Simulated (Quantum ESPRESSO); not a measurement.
Quantum ESPRESSO run on Ni₃S₄ (P1, 14 atoms in the cell): self-consistent single point

Method of the run: LDA (PZ), PSlibrary ultrasoft (LDA) pseudopotentials (plane waves; Quantum ESPRESSO 7.5).

Input as run:

```fortran
&CONTROL
   calculation = 'scf'
   prefix = 'pwscf'
   outdir = './tmp'
   pseudo_dir = './'
   tprnfor = .true.
   tstress = .true.
/
&SYSTEM
   ibrav = 0
   celldm(1) = 12.6368042537
   nat = 14
   ntyp = 2
   ecutwfc = 50
   ecutrho = 300
   occupations = 'smearing'
   smearing = 'cold'
   degauss = 0.0147
   nspin = 2
   starting_magnetization(1) = 0.200
/
&ELECTRONS
   conv_thr = 1e-10
   mixing_beta = 0.3
/
ATOMIC_SPECIES
Ni    58.6934  Ni.pz-n-rrkjus_psl.1.0.0.UPF
S     32.0600  S.pz-n-rrkjus_psl.1.0.0.UPF
CELL_PARAMETERS {alat}
   0.0000000000     0.7071067812     0.7071067812
   0.7071067812     0.0000000000     0.7071067812
   0.7071067812     0.7071067812     0.0000000000
ATOMIC_POSITIONS {alat}
Ni    0.0027244824   -0.0075815989   -0.0033424937
Ni    0.3559016922    0.3558147181    0.3510268981
Ni    0.8850226255    0.8887391787    0.8845439142
Ni    0.8847588747    0.5320596691    0.5292609404
Ni    0.5295296410    0.5318249096    0.8843402675
Ni    0.5270908297    0.8831749555    0.5339822924
S     1.2206685369    1.2197818250    1.2264484277
S     0.5386682890    0.8722239928    0.8725520903
S     0.8991343555    0.9007755504    1.2207060135
S     0.8706966421    0.5469937643    0.8688793777
S     1.2257151580    0.8982610787    0.8970413195
S     0.5464570703    0.5403611027    0.5443838332
S     0.8967330209    1.2221944733    0.8984074498
S     0.8699456947    0.8684225867    0.5448158754
K_POINTS {automatic}
3 3 3  0 0 0
```

Log, with long lists cut:

```
     file Ni.pz-n-rrkjus_psl.1.0.0.UPF: wavefunction(s)  3D renormalized
     G-vector sticks info
     --------------------
     sticks:   dense  smooth     PW     G-vecs:    dense   smooth      PW
     Sum        3295    2209    595               125037    68105    9841

     bravais-lattice index     =            0
     lattice parameter (alat)  =      12.6368  a.u.
     unit-cell volume          =    1426.9106 (a.u.)^3
     number of atoms/cell      =           14
     number of atomic types    =            2
     number of electrons       =       108.00
     number of Kohn-Sham states=           65
     kinetic-energy cutoff     =      50.0000  Ry
     charge density cutoff     =     300.0000  Ry
     scf convergence threshold =      1.0E-10
     mixing beta               =       0.3000
     number of iterations used =            8  plain     mixing
     Exchange-correlation= LDA
                           (   1   1   0   0   0   0   0)

     crystal axes: (cart. coord. in units of alat)
               a(1) = (   0.000000   0.707107   0.707107 )
               a(2) = (   0.707107   0.000000   0.707107 )
               a(3) = (   0.707107   0.707107   0.000000 )

     reciprocal axes: (cart. coord. in units 2 pi/alat)
               b(1) = ( -0.707107  0.707107  0.707107 )
               b(2) = (  0.707107 -0.707107  0.707107 )
               b(3) = (  0.707107  0.707107 -0.707107 )

     ./Ni.pz-n-rrkjus_psl.1.0.0.UPF
     Pseudo is Ultrasoft + core correction, Zval = 10.0
     Using radial grid of 1195 points,  6 beta functions with:
     Q(r) pseudized with 0 coefficients

     ./S.pz-n-rrkjus_psl.1.0.0.UPF
     Pseudo is Ultrasoft + core correction, Zval =  6.0
     Using radial grid of 1151 points,  6 beta functions with:
     Q(r) pseudized with 0 coefficients

     atomic species   valence    mass     pseudopotential
     Ni               10.00    58.69340     Ni( 1.00)
   [... lines left out ...]
        k(    2) = (   0.2357023   0.2357023  -0.2357023), wk =   0.0740741
        k(    3) = (   0.4714045   0.0000000   0.0000000), wk =   0.0740741
        k(    4) = (  -0.0000000  -0.4714045   0.4714045), wk =   0.0740741
        k(    5) = (  -0.2357023  -0.2357023  -0.2357023), wk =   0.0740741
        k(    6) = (  -0.2357023   0.2357023   0.2357023), wk =   0.0740741
        k(    7) = (   0.2357023  -0.2357023   0.2357023), wk =   0.0740741
        k(    8) = (   0.0000000   0.4714045   0.0000000), wk =   0.0740741
        k(    9) = (   0.0000000   0.0000000   0.4714045), wk =   0.0740741
        k(   10) = (   0.0000000   0.4714045   0.4714045), wk =   0.0740741
        k(   11) = (  -0.4714045  -0.0000000  -0.4714045), wk =   0.0740741
        k(   12) = (   0.4714045   0.0000000  -0.4714045), wk =   0.0740741
        k(   13) = (   0.4714045   0.4714045  -0.0000000), wk =   0.0740741
        k(   14) = (  -0.4714045   0.4714045   0.0000000), wk =   0.0740741

     Dense  grid:   125037 G-vectors     FFT dimensions: (  72,  72,  72)

     Smooth grid:    68105 G-vectors     FFT dimensions: (  60,  60,  60)

     Initial potential from superposition of free atoms

     starting charge     107.9986, renormalised to     108.0000
     Self-consistent Calculation

     iteration #  1     ecut=    50.00 Ry     beta= 0.30
     Davidson diagonalization with overlap
     ethr =  1.00E-02,  avg # of iterations =  3.0

     total energy              =    -768.59809335 Ry
     estimated scf accuracy    <       2.14819136 Ry

     total magnetization       =     2.44 Bohr mag/cell
     absolute magnetization    =     2.47 Bohr mag/cell

     iteration #  2     ecut=    50.00 Ry     beta= 0.30
     Davidson diagonalization with overlap
     ethr =  1.99E-03,  avg # of iterations =  3.0

     total energy              =    -767.86864493 Ry
     estimated scf accuracy    <      19.98593121 Ry

     total magnetization       =     5.24 Bohr mag/cell
     absolute magnetization    =     5.27 Bohr mag/cell

     iteration #  3     ecut=    50.00 Ry     beta= 0.30
     Davidson diagonalization with overlap
     ethr =  1.99E-03,  avg # of iterations =  2.0

     total energy              =    -769.11836320 Ry
     estimated scf accuracy    <       7.00781243 Ry

   [... lines left out ...]
     absolute magnetization    =     0.00 Bohr mag/cell

     iteration # 37     ecut=    50.00 Ry     beta= 0.30
     Davidson diagonalization with overlap
     ethr =  1.37E-13,  avg # of iterations =  1.0

     Magnetic moment per site  (integrated on atomic sphere of radius R)
     atom   1 (R=0.133)  charge=  7.9984  magn=  0.0000
     atom   2 (R=0.133)  charge=  8.0065  magn=  0.0000
     atom   3 (R=0.133)  charge=  8.0039  magn= -0.0000
     atom   4 (R=0.133)  charge=  8.0126  magn= -0.0000
     atom   5 (R=0.133)  charge=  7.9971  magn= -0.0000
     atom   6 (R=0.133)  charge=  8.0017  magn= -0.0000
     atom   7 (R=0.133)  charge=  3.3588  magn=  0.0000
     atom   8 (R=0.133)  charge=  3.3556  magn=  0.0000
     atom   9 (R=0.133)  charge=  3.3553  magn=  0.0000
     atom  10 (R=0.133)  charge=  3.3495  magn=  0.0000
     atom  11 (R=0.133)  charge=  3.3398  magn=  0.0000
     atom  12 (R=0.133)  charge=  3.3532  magn=  0.0000
     atom  13 (R=0.133)  charge=  3.3634  magn=  0.0000
     atom  14 (R=0.133)  charge=  3.3480  magn=  0.0000
     End of self-consistent calculation

 ------ SPIN UP ------------

          k = 0.0000 0.0000 0.0000 (  8609 PWs)   bands (ev):

    -6.4206  -4.5620  -4.1573  -4.1257  -4.1176  -3.8654  -3.8405  -3.8316
     1.3568   1.9522   1.9945   2.0025   2.4021   2.9996   3.0042   4.3433
     4.3466   4.6408   4.6464   4.7021   4.8429   4.8540   4.8695   5.1915
     5.2072   5.2926   6.0830   6.0854   6.4373   6.4501   6.4630   6.4991
     6.5404   6.5837   6.6077   6.8321   6.8528   6.8772   6.8901   6.9108
     6.9476   6.9891   7.0187   7.0288   7.0609   7.0696   7.3588   7.3696
     7.3907   7.4676   7.4723   9.5398   9.5498   9.5553  10.2264  10.2471
    10.2540  10.4184  10.4362  10.4470  10.5905  10.6156  12.6679  12.7472
    12.7625

          k = 0.2357 0.2357-0.2357 (  8531 PWs)   bands (ev):

    -6.1001  -4.9919  -4.3074  -4.1319  -4.0978  -3.9305  -3.9100  -3.8472
     1.9183   2.3433   2.3876   2.6147   2.9719   3.2327   3.2406   4.0866
     4.1369   4.3640   4.6218   4.6579   4.6795   4.7091   4.7421   4.7762
     4.9842   5.0048   5.5113   5.5318   5.6855   6.4438   6.4624   6.4948
     6.5140   6.5357   6.7374   6.7654   6.8058   6.8360   6.8946   6.9052
     6.9468   7.0392   7.0478   7.2062   7.2141   7.2816   7.6187   7.6219
     7.6859   7.9219   7.9319   8.6004   9.0934   9.1136   9.3964   9.6129
     9.6272   9.7882  10.0640  10.0774  10.5452  10.5682  13.3452  13.7298
    13.7524

   [... 12 blocks of this kind left out ...]

 ------ SPIN DOWN ----------

          k = 0.0000 0.0000 0.0000 (  8609 PWs)   bands (ev):

    -6.4206  -4.5620  -4.1573  -4.1257  -4.1176  -3.8654  -3.8405  -3.8316
     1.3568   1.9522   1.9945   2.0025   2.4021   2.9996   3.0043   4.3433
     4.3466   4.6408   4.6464   4.7021   4.8429   4.8540   4.8695   5.1915
     5.2072   5.2926   6.0830   6.0854   6.4373   6.4501   6.4630   6.4991
     6.5404   6.5837   6.6077   6.8321   6.8527   6.8772   6.8901   6.9109
     6.9476   6.9891   7.0187   7.0288   7.0609   7.0696   7.3588   7.3696
     7.3907   7.4676   7.4723   9.5398   9.5498   9.5553  10.2264  10.2471
   [... lines left out ...]
     the Fermi energy is     9.1374 ev
!    total energy              =    -769.45678941 Ry
     total magnetization       =     0.00 Bohr mag/cell
     absolute magnetization    =     0.00 Bohr mag/cell
   [... lines left out ...]
     atom    2 type  1   force =    -0.00946860   -0.00097881    0.00688976
     atom    3 type  1   force =    -0.00513173   -0.01405567   -0.00568901
     atom    4 type  1   force =    -0.00323764   -0.00462143    0.00389742
     atom    5 type  1   force =     0.00166444   -0.00514766    0.00284410
     atom    6 type  1   force =     0.00981792   -0.00525852   -0.00910581
     atom    7 type  2   force =     0.01241050    0.01085206   -0.00394112
     atom    8 type  2   force =     0.01030408   -0.00430070   -0.00197087
     atom    9 type  2   force =    -0.01090421   -0.01407848    0.01189348
     atom   10 type  2   force =     0.00092814   -0.00109878    0.00803321
     atom   11 type  2   force =     0.00559282   -0.00620730   -0.00236038
     atom   12 type  2   force =    -0.00919545    0.00786030   -0.00181717
     atom   13 type  2   force =     0.00098453    0.01067484   -0.00842642
     atom   14 type  2   force =     0.00064644    0.01285816   -0.00353606

     Total force =     0.049280     Total SCF correction =     0.000007

          total   stress  (Ry/bohr**3)                   (kbar)     P=      -90.64
  -0.00062494  -0.00000700   0.00001185          -91.93       -1.03        1.74
  -0.00000700  -0.00060114   0.00000969           -1.03      -88.43        1.43
   0.00001185   0.00000969  -0.00062240            1.74        1.43      -91.56

   JOB DONE.
```

The run converged in 37 iterations.

The starting cell comes from a database of published, mostly measured structures (it also holds non-ambient and calculated ones), without a prior relaxation at this level. Its atoms were displaced at random from the sites of space group no. 227. The starting moments vanished: the run ended non-magnetic, which need not be the lowest state. With a pressure of about -9 GPa the cell is away from its equilibrium volume at this level.

Cost on one core of a shared machine: roughly 20 min.
